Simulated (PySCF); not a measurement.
Gas-phase reaction: borazine + 3 BCl2 + 3 H ⇌ 3 BH2Cl + B3N3Cl3H3

Energies from PySCF, thermal terms from the rigid-rotor harmonic-oscillator model, ideal gas at 1 bar. † marks an energy on the PBE0/def2-TZVP geometry and frequencies; other levels use their own. CCSD(T) freezes the core. 6-31G* has spherical d functions here. Open shells (unrestricted): BCl2 (multiplicity 2), H (multiplicity 2); the rest are closed-shell singlets. BH2Cl: computed as isolated molecules; such fragments, hydroxides, amides, oligomers or adducts are transient or little studied in the gas. CCSD(T) isn't extrapolated to the basis-set limit. The harmonic model lacks anharmonicity and excited electronic states, which grow with temperature; levels with a mode under 35 cm⁻¹ are left out. Soft modes under 120 cm⁻¹ make the harmonic entropy rough for B3N3Cl3H3.

ΔH° and ΔS° at 298 K: BLYP/def2-TZVP† -1231 kJ, -358 J/K; CCSD(T)/def2-SVP† -1259 kJ, -358 J/K; HF/6-31G* -1071 kJ, -360 J/K; M06-2X/def2-TZVP† -1280 kJ, -358 J/K; PBE/def2-TZVP† -1208 kJ, -358 J/K.

**Question.** With the heat capacities included, give log10 K (1 bar) at 500, 800, 1000, 1200, 2000 K from BLYP/def2-TZVP†, CCSD(T)/def2-SVP†, HF/6-31G*, M06-2X/def2-TZVP†, PBE/def2-TZVP†.

**Answer.** 
| T (K) | BLYP/def2-TZVP† | CCSD(T)/def2-SVP† | HF/6-31G* | M06-2X/def2-TZVP† | PBE/def2-TZVP† |
|---|---|---|---|---|---|
| 500 | 109.7 | 112.7 | 92.9 | 114.9 | 107.3 |
| 800 | 61.2 | 63.0 | 50.6 | 64.4 | 59.7 |
| 1000 | 44.9 | 46.4 | 36.4 | 47.5 | 43.7 |
| 1200 | 34.1 | 35.3 | 26.9 | 36.2 | 33.1 |
| 2000 | 12.4 | 13.1 | 8.0 | 13.7 | 11.8 |
